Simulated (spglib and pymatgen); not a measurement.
```cif
data_Cr4Fe2S8
_chemical_formula_sum 'Cr4 Fe2 S8'
_space_group_name_H-M_alt 'C2/m'
_space_group_IT_number 12
_space_group_name_Hall '-C 2y'
_cell_length_a 11.93234
_cell_length_b 3.18433
_cell_length_c 5.67352
_cell_angle_alpha 90.000
_cell_angle_beta 114.968
_cell_angle_gamma 90.000
loop_
_atom_site_label
_atom_site_type_symbol
_atom_site_symmetry_multiplicity
_atom_site_Wyckoff_symbol
_atom_site_fract_x
_atom_site_fract_y
_atom_site_fract_z
_atom_site_occupancy
Cr1 Cr 4 i 0.26187 0.00000 0.31946 1
Fe1 Fe 2 a 0.00000 0.00000 0.00000 1
S1 S 4 i 0.36179 0.00000 0.02134 1
S2 S 4 i 0.10649 0.00000 0.43980 1
```

Task: Decompose the zone-centre vibrations into irreducible representations and say which are IR or Raman active.

Result: Point group 2/m, 7 atoms in the primitive cell, 21 modes. Γ = 6Ag + 3Bg + 4Au + 8Bu. Acoustic: Au + 2Bu. IR active: 3Au + 6Bu. Raman active: 6Ag + 3Bg. Silent: none. (Labels as in phonopy's character tables, standard setting.)

Coordinates from mp-1078247 of the Materials Project (computed, not measured). (spglib and pymatgen; tolerance 0.01 Å.)
